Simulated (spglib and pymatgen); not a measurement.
```cif
data_Cu12Nd3Pd3
_chemical_formula_sum 'Nd3 Cu12 Pd3'
_space_group_name_H-M_alt 'R3m :H'
_space_group_IT_number 160
_space_group_name_Hall 'R 3 -2"'
_cell_length_a 4.95968
_cell_length_b 4.95968
_cell_length_c 13.13384
_cell_angle_alpha 90.000
_cell_angle_beta 90.000
_cell_angle_gamma 120.000
loop_
_atom_site_label
_atom_site_type_symbol
_atom_site_symmetry_multiplicity
_atom_site_Wyckoff_symbol
_atom_site_fract_x
_atom_site_fract_y
_atom_site_fract_z
_atom_site_occupancy
Nd1 Nd 3 a 0.00000 0.00000 0.99976 1
Cu1 Cu 9 b 0.00123 0.50061 0.13223 1
Cu2 Cu 3 a 0.00000 0.00000 0.22493 1
Pd1 Pd 3 a 0.00000 0.00000 0.62863 1
```

Problem. Which lines does a powder of this crystal give with Fe Kα radiation (λ = 1.93735 Å)?

Solution. Simulated powder pattern, Fe Kα, λ = 1.93735 Å (kinematic, ideal powder, no thermal factors, no anomalous dispersion; the 30 strongest lines at most, above 1 %, up to 2θ = 90°):

```
2θ (°)  I/Imax (%)         hkl
------  ----------  ----------
25.57          1.1      (0003)
27.45           15  (1 0 -1 1)
31.27           23  (0 1 -1 2)
43.60           25  (1 0 -1 4)
45.99           53  (1 1 -2 0)
51.22           75  (0 1 -1 5)
52.53           18      (0006)
53.35          100  (1 1 -2 3)
54.39           35  (0 2 -2 1)
56.66           52  (2 0 -2 2)
65.23          5.9  (0 2 -2 4)
68.58          2.1  (1 0 -1 7)
71.27          5.7  (2 0 -2 5)
72.35          4.6  (1 1 -2 6)
73.92          2.2  (2 1 -3 1)
75.85          3.9  (1 2 -3 2)
78.35          8.8  (0 1 -1 8)
83.18          3.3      (0009)
83.46          8.2  (2 1 -3 4)
85.15          9.5  (3 0 -3 0)
86.56          5.1  (0 2 -2 7)
89.09           34  (1 2 -3 5)
```

Structure: Materials Project mp-1220178, relaxed with DFT. By spglib and pymatgen, symprec 0.01 Å.
